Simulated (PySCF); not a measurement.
Gas-phase reaction: Sn(CH3)4 + 6 H = SnH2 + 4 CH4

Method: PySCF energies plus ideal-gas RRHO corrections (1 bar). † marks an energy on the PBE0/def2-TZVP geometry and frequencies; other levels use their own. Open shells (unrestricted): H (multiplicity 2); the rest are closed-shell singlets. B3LYP is the form with VWN-RPA correlation. Sn: scalar-relativistic def2 core potential, no spin-orbit coupling. SnH2: computed as isolated molecules; such fragments, hydroxides, amides, oligomers or adducts are transient or little studied in the gas. The harmonic model lacks anharmonicity and excited electronic states, which grow with temperature; levels with a mode under 35 cm⁻¹ are left out. Internal rotation in Sn(CH3)4 is treated as a harmonic vibration of one conformer, which makes the entropy rough.

ΔH° and ΔS° at 298 K: B3LYP/def2-TZVP† -1420 kJ, -125 J/K; HF/def2-TZVP† -1121 kJ, -125 J/K; M06-2X/def2-TZVP† -1314 kJ, -125 J/K; PBE/def2-SVP -1313 kJ, -129 J/K.

### Question
With the heat capacities included, give log10 K (1 bar) at 600, 1000, 1200, 1400, 1800 K from B3LYP/def2-TZVP†, HF/def2-TZVP†, M06-2X/def2-TZVP†, PBE/def2-SVP.

### Answer
| T (K) | B3LYP/def2-TZVP† | HF/def2-TZVP† | M06-2X/def2-TZVP† | PBE/def2-SVP |
|---|---|---|---|---|
| 600 | 116.0 | 89.9 | 106.7 | 106.4 |
| 1000 | 64.7 | 49.1 | 59.2 | 58.9 |
| 1200 | 51.7 | 38.7 | 47.1 | 46.8 |
| 1400 | 42.2 | 31.1 | 38.3 | 38.0 |
| 1800 | 29.5 | 20.8 | 26.4 | 26.2 |
